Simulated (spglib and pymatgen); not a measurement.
```cif
data_O28Os4Sm12
_chemical_formula_sum 'Sm12 Os4 O28'
_space_group_name_H-M_alt 'Cmcm'
_space_group_IT_number 63
_space_group_name_Hall '-C 2c 2'
_cell_length_a 10.76497
_cell_length_b 7.39660
_cell_length_c 7.48906
_cell_angle_alpha 90.000
_cell_angle_beta 90.000
_cell_angle_gamma 90.000
loop_
_atom_site_label
_atom_site_type_symbol
_atom_site_symmetry_multiplicity
_atom_site_Wyckoff_symbol
_atom_site_fract_x
_atom_site_fract_y
_atom_site_fract_z
_atom_site_occupancy
Sm1 Sm 4 a 0.00000 0.00000 0.00000 1
Sm2 Sm 8 g 0.22420 0.30062 0.25000 1
Os1 Os 4 b 0.00000 0.50000 0.00000 1
O1 O 4 c 0.00000 0.41293 0.25000 1
O2 O 8 g 0.13215 0.02511 0.25000 1
O3 O 16 h 0.37337 0.18787 0.03895 1
```

**Question.** Decompose the zone-centre vibrations into irreducible representations and say which are IR or Raman active.

**Answer.** Point group mmm, 22 atoms in the primitive cell, 66 modes. Γ = 8Ag + 8B1g + 5B2g + 6B3g + 7Au + 10B1u + 12B2u + 10B3u. Acoustic: B1u + B2u + B3u. IR active: 9B1u + 11B2u + 9B3u. Raman active: 8Ag + 8B1g + 5B2g + 6B3g. Silent: 7Au. (Labels as in phonopy's character tables, standard setting.)

Coordinates from mp-5447 of the Materials Project (computed, not measured). Analysis: spglib and pymatgen, 0.01 Å.
